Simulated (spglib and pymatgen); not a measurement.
Li2CoO2F: a form to analyse

```yaml
crystal:
  lattice:
    - [2.83203, 0.00000, 0.00000]
    - [-1.41602, 2.45261, 0.00000]
    - [0.00000, 0.00000, 14.10922]
  atoms:
    - { symbol: Li, position: [0.66667, 0.33333, 0.33380] }
    - { symbol: Li, position: [0.33333, 0.66667, 0.66620] }
    - { symbol: Li, position: [0.00000, 0.00000, 0.00000] }
    - { symbol: Li, position: [0.00000, 0.00000, 0.50000] }
    - { symbol: Co, position: [0.66667, 0.33333, 0.83310] }
    - { symbol: Co, position: [0.33333, 0.66667, 0.16690] }
    - { symbol: O, position: [0.66667, 0.33333, 0.09384] }
    - { symbol: O, position: [0.33333, 0.66667, 0.90616] }
    - { symbol: O, position: [0.00000, 0.00000, 0.24000] }
    - { symbol: O, position: [0.00000, 0.00000, 0.76000] }
    - { symbol: F, position: [0.66667, 0.33333, 0.58314] }
    - { symbol: F, position: [0.33333, 0.66667, 0.41686] }
```

**Question.** Give the reciprocal lattice vectors (with 2π) and the volume of the Brillouin zone.

**Answer.** rows in 1/Å:
```
2.2186  1.2809  0.0000
0.0000  2.5618  0.0000
0.0000  0.0000  0.4453
```

Zone volume 2.531 Å⁻³.

**Question.** Reduce the Γ-centred 18×18×4 Monkhorst–Pack mesh by symmetry and time reversal: how many points are left?

**Answer.** 138 of 1296.

**Question.** Which high-symmetry points and path would a band plot use?

**Answer.** Several could match; the one computed here: the path of Hinuma et al. (seekpath, lattice type hP2): Γ–M, M–K, K–Γ, Γ–A, A–L, L–H, H–A, L–M, H–K.

```
point      k1      k2      k3
-----  ------  ------  ------
Γ      0.0000  0.0000  0.0000
M      0.5000  0.0000  0.0000
K      0.3333  0.3333  0.0000
A      0.0000  0.0000  0.5000
L      0.5000  0.0000  0.5000
H      0.3333  0.3333  0.5000
```

Coordinates from mp-764063 of the Materials Project (computed, not measured). (spglib and pymatgen; tolerance 0.01 Å.)
